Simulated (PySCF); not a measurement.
Gas-phase reaction: GeH₃Cl + 2 Cl₂ + 2 GeCl₂ = 3 GeHCl₃

Method: PySCF energies (xtb for GFN2) plus ideal-gas RRHO corrections (1 bar). † marks an energy on the PBE0/def2-TZVP geometry and frequencies; other levels use their own. MP2 and CCSD(T) freeze the core. All species are closed-shell singlets. B3LYP is the form with VWN-RPA correlation. Ge: all electrons, no relativistic terms. MP2 isn't extrapolated to the basis-set limit. CCSD(T) isn't extrapolated to the basis-set limit.

```json
[
 {"level": "B3LYP/def2-TZVP†", "ΔH°(298 K), kJ": "-612"},
 {"level": "CCSD(T)/def2-SVP†", "ΔH°(298 K), kJ": "-752"},
 {"level": "CCSD(T)/def2-TZVPP†", "ΔH°(298 K), kJ": "-739"},
 {"level": "GFN2-xTB", "ΔH°(298 K), kJ": "-421"},
 {"level": "HF/def2-TZVP†", "ΔH°(298 K), kJ": "-742"},
 {"level": "MP2/def2-SVP†", "ΔH°(298 K), kJ": "?"},
 {"level": "MP2/def2-TZVPP†", "ΔH°(298 K), kJ": "-793"},
 {"level": "PBE/def2-SVP", "ΔH°(298 K), kJ": "?"},
 {"level": "PBE/def2-TZVP†", "ΔH°(298 K), kJ": "?"},
 {"level": "PBE0/def2-TZVP", "ΔH°(298 K), kJ": "?"},
 {"level": "r2SCAN/def2-TZVP†", "ΔH°(298 K), kJ": "-721"}
]
```

Task: Complete the blanks.

Result: 
- MP2/def2-SVP†, ΔH°(298 K), kJ: -820
- PBE/def2-SVP, ΔH°(298 K), kJ: -668
- PBE/def2-TZVP†, ΔH°(298 K), kJ: -624
- PBE0/def2-TZVP, ΔH°(298 K), kJ: -692
